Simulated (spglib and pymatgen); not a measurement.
## ScGa5Fe in P4/mmm

Space group P4/mmm (No. 123); a = b = 4.1092 Å, c = 6.5916 Å, α = β = γ = 90.00°

| atom | site | symmetry | x | y | z |
|---|---|---|---|---|---|
| Sc | 1a | 4/mmm | 0.0000 | 0.0000 | 0.0000 |
| Ga | 4i | 2mm. | 0.0000 | 0.5000 | 0.3060 |
| Ga | 1c | 4/mmm | 0.5000 | 0.5000 | 0.0000 |
| Fe | 1b | 4/mmm | 0.0000 | 0.0000 | 0.5000 |

**Question.** Describe the stacking of atomic layers parallel to (101) and the surface mesh of an ideal cut.

**Answer.** Surface mesh 4.109 Å × 7.768 Å, angle 90.0°, area 31.92 Å². The stacking repeats (up to a lateral shift) every 3.487 Å. Layers (atoms within 0.1 Å grouped), per mesh:

| layer | height (Å) | atoms | gap to next (Å) |
|---|---|---|---|
| 1 | 0.00 | Sc | 0.68 |
| 2 | 0.68 | Ga | 0.39 |
| 3 | 1.07 | Ga | 0.68 |
| 4 | 1.74 | Ga Fe | 0.68 |
| 5 | 2.42 | Ga | 0.39 |
| 6 | 2.81 | Ga | 0.68 |

Structure: Materials Project mp-1025241, relaxed with DFT. Analysis: spglib and pymatgen, 0.01 Å.
